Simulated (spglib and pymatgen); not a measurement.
# Ta9VO25: a form to analyse

A powder of Ta$_{9}$VO$_{25}$ is tetragonal.

Simulated powder pattern, Cu Kα, λ = 1.54184 Å (kinematic, ideal powder, no thermal factors, no anomalous dispersion; the 18 strongest lines at most, above 1 %, up to 2θ = 90°):

| 2θ (°) | I/Imax (%) |
|---|---|
| 17.80 | 33 |
| 23.89 | 47 |
| 25.28 | 100 |
| 26.47 | 21 |
| 31.03 | 46 |
| 33.10 | 31 |
| 36.06 | 25 |
| 36.93 | 12 |
| 38.72 | 28 |
| 43.76 | 20 |
| 47.43 | 15 |
| 52.57 | 18 |
| 54.50 | 22 |
| 55.28 | 14 |
| 57.91 | 19 |
| 59.20 | 18 |
| 66.50 | 12 |
| 74.75 | 14 |

Q: Assign Miller indices and find the cell.

A: Centring I, a = b = 15.7543 Å, c = 3.8334 Å, α = β = γ = 90.00°. Lines: 17.80° (310)+(130), 23.89° (101), 25.28° (420)+(240), 26.47° (211)+(121), 31.03° (321)+(231), 33.10° (411)+(141), 36.06° (260)+(620), 36.93° (501)+(341), 38.72° (251)+(521), 43.76° (730)+(370), 47.43° (002), 52.57° (741)+(811), 54.50° (422)+(242), 55.28° (831)+(381), 57.91° (901), 59.20° (671)+(921), 66.50° (732)+(372), 74.75° (4 11 1)+(11 4 1). The structure behind the pattern has space group I-4 (No. 82); the lines alone need not fix it.

Structure: Materials Project mp-17857, relaxed with DFT. By spglib and pymatgen, symprec 0.01 Å.
